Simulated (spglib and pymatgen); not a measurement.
Space group P2₁/c (No. 14); a = 6.3879 Å, b = 10.0753 Å, c = 6.8149 Å, α = 90.00°, β = 104.23°, γ = 90.00°

| atom | site | symmetry | x | y | z |
|---|---|---|---|---|---|
| Na | 4e | 1 | 0.5843 | 0.3892 | 0.1661 |
| Y | 4e | 1 | 0.1269 | 0.1661 | 0.0238 |
| B | 4e | 1 | 0.6636 | 0.1003 | 0.1281 |
| Te | 2c | -1 | 0.0000 | 0.0000 | 0.5000 |
| O | 4e | 1 | 0.4817 | 0.1729 | 0.0568 |
| O | 4e | 1 | 0.0050 | 0.8499 | 0.3230 |
| O | 4e | 1 | 0.2901 | 0.5617 | 0.1643 |
| O | 4e | 1 | 0.7997 | 0.0624 | 0.0089 |
| O | 4e | 1 | 0.1626 | 0.1151 | 0.3655 |

### Question
How many optical modes are there at Γ, of which symmetry, and which show in IR and Raman spectra?

### Answer
Point group 2/m, 34 atoms in the primitive cell, 102 modes. Γ = 24Ag + 24Bg + 27Au + 27Bu. Acoustic: Au + 2Bu. IR active: 26Au + 25Bu. Raman active: 24Ag + 24Bg. Silent: none. (Labels as in phonopy's character tables, standard setting.)

The structure is the DFT-relaxed one (GGA, GGA+U or r2SCAN) of Materials Project entry mp-1194587. By spglib and pymatgen, symprec 0.01 Å.
